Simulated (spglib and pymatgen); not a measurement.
**Cu5(AsO5)2: one structure**

The cell below is in an arbitrary setting: basis, origin, orientation and order of atoms are not standard.

```
CELL_PARAMETERS angstrom
      5.01576    -5.15625    -2.82150
      9.88213    -4.68627     1.12618
      1.44851    -6.03584     0.76421
ATOMIC_POSITIONS crystal
  As 0.34808 0.61864 0.50663
  As 0.70648 0.07504 0.01803
  Cu 0.16188 0.06914 0.24043
  Cu 0.89268 0.62454 0.28423
  Cu 0.71408 0.40194 0.89683
  Cu 0.52728 0.84684 0.76233
  Cu 0.34048 0.29174 0.62783
  O  0.24158 0.83944 0.24513
  O  0.66788 0.51284 0.52103
  O  0.51668 0.27754 0.15603
  O  0.09478 0.99574 0.65463
  O  0.95978 0.69794 0.87003
  O  0.81298 0.85424 0.27953
  O  0.83178 0.56074 0.68743
  O  0.38668 0.18084 0.00363
  O  0.22278 0.13294 0.83723
  O  0.53788 0.41614 0.36863
```

Q: Determine the space group and list the independent atoms.

A: Triclinic, point group -1, Pearson symbol aP17; the primitive cell holds 17 atoms. Sites, in one of the equivalent choices of origin:

Space group P-1 (No. 2); a = 5.1338 Å, b = 6.2541 Å, c = 6.2838 Å, α = 100.60°, β = 96.44°, γ = 95.15°

```csv
atom,site,symmetry,x,y,z
Cu,1b,-1,0.0000,0.0000,0.5000
Cu,2i,1,0.8569,0.3350,0.2777
Cu,2i,1,0.2581,0.1236,0.0551
As,2i,1,0.4074,0.6631,0.2718
O,2i,1,0.9816,0.0565,0.2139
O,2i,1,0.4201,0.8138,0.0693
O,2i,1,0.1934,0.4347,0.1660
O,2i,1,0.7069,0.1897,0.5074
O,2i,1,0.2836,0.3913,0.6489
```

The structure is the DFT-relaxed one (GGA, GGA+U or r2SCAN) of Materials Project entry mp-1105463. Worked out with spglib and pymatgen to 0.01 Å.
